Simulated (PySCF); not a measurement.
Gas-phase reaction: 2 TaCl4NH2 = 2 TaCl3NH + Cl2 + 2 H

Energies from PySCF, thermal terms from the rigid-rotor harmonic-oscillator model, ideal gas at 1 bar. † marks an energy on the PBE0/def2-TZVP geometry and frequencies; other levels use their own. MP2 and CCSD(T) freeze the core. Open shells (unrestricted): H (multiplicity 2); the rest are closed-shell singlets. B3LYP is the form with VWN-RPA correlation. Ta: scalar-relativistic def2 core potential, no spin-orbit coupling. TaCl4NH2, TaCl3NH: computed as isolated molecules; such fragments, hydroxides, amides, oligomers or adducts are transient or little studied in the gas. MP2 isn't extrapolated to the basis-set limit. CCSD(T) isn't extrapolated to the basis-set limit.

| level | ΔH°(298 K), kJ |
|---|---|
| B3LYP/def2-TZVP† | 823 |
| CCSD(T)/def2-SVP† | 827 |
| HF/def2-TZVP† | 743 |
| MP2/def2-SVP† | ? |
| MP2/def2-TZVPP† | 807 |
| PBE/def2-TZVP† | ? |
| PBE0/def2-SVP† | ? |
| PBE0/def2-TZVP | ? |
| r2SCAN/def2-TZVP† | 875 |
| LDA/def2-TZVP† | 949 |
| ωB97X-V/def2-TZVP† | 857 |

Q: Complete the blanks.

A: 
- MP2/def2-SVP†, ΔH°(298 K), kJ: 782
- PBE/def2-TZVP†, ΔH°(298 K), kJ: 817
- PBE0/def2-SVP†, ΔH°(298 K), kJ: 870
- PBE0/def2-TZVP, ΔH°(298 K), kJ: 838
